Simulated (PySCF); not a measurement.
Gas-phase reaction: BaF + F = BaF2

Method: PySCF energies (xtb for GFN2) plus ideal-gas RRHO corrections (1 bar). Table values come from the NASA 1993 polynomials. S°(298 K) at PBE0/def2-TZVP differs from the NASA 1993 table for BaF2 (-6 J/mol/K); whether the harmonic model or the table's entry is off was not settled. † marks an energy on the PBE0/def2-TZVP geometry and frequencies; other levels use their own. CCSD(T) freezes the core. Open shells (unrestricted): BaF (multiplicity 2), F (multiplicity 2, electronic degeneracy 6); the rest are closed-shell singlets. GFN2 has no spin-polarisation term. Spin-orbit splitting is ignored; it lowers the true energy and changes the entropy of F. B3LYP is the form with VWN-RPA correlation. Ba: scalar-relativistic def2 core potential, no spin-orbit coupling. CCSD(T) isn't extrapolated to the basis-set limit; its ΔH°(298 K) is -503.0 kJ in def2-SVP and -546.6 kJ in def2-TZVPP. The harmonic model lacks anharmonicity and excited electronic states, which grow with temperature; levels with a mode under 35 cm⁻¹ are left out. Soft modes under 120 cm⁻¹ make the harmonic entropy rough for BaF2. The table's entry may be an old estimate for BaF, BaF2 (not checked at source).

log10 K (1 bar standard state):

```
T (K)  table  B3LYP/def2-TZVP†  CCSD(T)/def2-SVP†  GFN2-xTB
-----  -----  ----------------  -----------------  --------
500     53.2              52.6               46.7      30.3
600     43.4              42.9               37.9      24.3
1200    18.9              18.5               16.0       9.4
1600    12.8              12.4               10.5       5.7
2500     6.2               5.8                4.6       1.7
```
Ten kJ in ΔG° is worth 1.04 decades in K at 500 K and 0.21 at 2500 K.
